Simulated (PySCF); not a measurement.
Gas-phase reaction: 2 In2O + 4 FO ⇌ 4 InF + 3 O2

Method: PySCF energies plus ideal-gas RRHO corrections (1 bar). † marks an energy on the PBE0/def2-TZVP geometry and frequencies; other levels use their own. MP2 freezes the core. Open shells (unrestricted): FO (multiplicity 2, electronic degeneracy 4), O2 (multiplicity 3); the rest are closed-shell singlets. Spin-orbit splitting is ignored; it lowers the true energy and changes the entropy of FO. B3LYP is the form with VWN-RPA correlation. In: scalar-relativistic def2 core potential, no spin-orbit coupling. MP2 isn't extrapolated to the basis-set limit; its ΔH°(298 K) is -1337.7 kJ in def2-SVP and -1315.8 kJ in def2-TZVPP. The harmonic model lacks anharmonicity and excited electronic states, which grow with temperature; levels with a mode under 35 cm⁻¹ are left out. Soft modes under 120 cm⁻¹ make the harmonic entropy rough for In2O.

ΔH° and ΔS° at 298 K: B3LYP/def2-TZVP† -1238 kJ, 83 J/K; HF/def2-TZVP† -1223 kJ, 83 J/K; MP2/def2-SVP† -1338 kJ, 83 J/K; PBE0/def2-SVP† -1229 kJ, 83 J/K; PBE0/def2-TZVP -1240 kJ, 83 J/K.

With the heat capacities included, give log10 K (1 bar) at 600, 800, 1000, 1400, 1600 K from B3LYP/def2-TZVP†, HF/def2-TZVP†, MP2/def2-SVP†, PBE0/def2-SVP†, PBE0/def2-TZVP.


```tsv
T (K)	B3LYP/def2-TZVP†	HF/def2-TZVP†	MP2/def2-SVP†	PBE0/def2-SVP†	PBE0/def2-TZVP
600	112.0	110.6	120.7	111.2	112.1
800	84.9	83.9	91.4	84.3	85.0
1000	68.6	67.9	73.9	68.2	68.7
1400	50.0	49.4	53.7	49.6	50.1
1600	44.1	43.6	47.4	43.8	44.2
```
